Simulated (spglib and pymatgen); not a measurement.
**RbPr(MoO$_{4}$)$_{2}$: one structure**

```yaml
crystal:
  lattice:
    - [6.45721, 0.00000, 0.00000]
    - [0.00000, 6.45721, 0.00000]
    - [0.00000, 0.00000, 9.75163]
  atoms:
    - { symbol: Rb, position: [0.00000, 0.00000, 0.00000] }
    - { symbol: Rb, position: [0.50000, 0.50000, 0.50000] }
    - { symbol: Pr, position: [0.00000, 0.00000, 0.50000] }
    - { symbol: Pr, position: [0.50000, 0.50000, 0.00000] }
    - { symbol: Mo, position: [0.50000, 0.00000, 0.25000] }
    - { symbol: Mo, position: [0.00000, 0.50000, 0.25000] }
    - { symbol: Mo, position: [0.50000, 0.00000, 0.75000] }
    - { symbol: Mo, position: [0.00000, 0.50000, 0.75000] }
    - { symbol: O, position: [0.19614, 0.60867, 0.14161] }
    - { symbol: O, position: [0.39133, 0.19614, 0.14161] }
    - { symbol: O, position: [0.80386, 0.39133, 0.14161] }
    - { symbol: O, position: [0.60867, 0.80386, 0.14161] }
    - { symbol: O, position: [0.19614, 0.39133, 0.85839] }
    - { symbol: O, position: [0.39133, 0.80386, 0.85839] }
    - { symbol: O, position: [0.80386, 0.60867, 0.85839] }
    - { symbol: O, position: [0.60867, 0.19614, 0.85839] }
    - { symbol: O, position: [0.30386, 0.89133, 0.35839] }
    - { symbol: O, position: [0.10867, 0.30386, 0.35839] }
    - { symbol: O, position: [0.69614, 0.10867, 0.35839] }
    - { symbol: O, position: [0.89133, 0.69614, 0.35839] }
    - { symbol: O, position: [0.30386, 0.10867, 0.64161] }
    - { symbol: O, position: [0.10867, 0.69614, 0.64161] }
    - { symbol: O, position: [0.69614, 0.89133, 0.64161] }
    - { symbol: O, position: [0.89133, 0.30386, 0.64161] }
```

### Question
Compute the reciprocal basis b1, b2, b3 (a_i·b_j = 2π δ_ij).

### Answer
rows in 1/Å:
```
0.9730  0.0000  0.0000
0.0000  0.9730  0.0000
0.0000  0.0000  0.6443
```

Zone volume 0.6101 Å⁻³.

### Question
Reduce the Γ-centred 5×5×4 Monkhorst–Pack mesh by symmetry and time reversal: how many points are left?

### Answer
18 of 100.

Structure: Materials Project mp-559424, relaxed with DFT. Analysis: spglib and pymatgen, 0.01 Å.
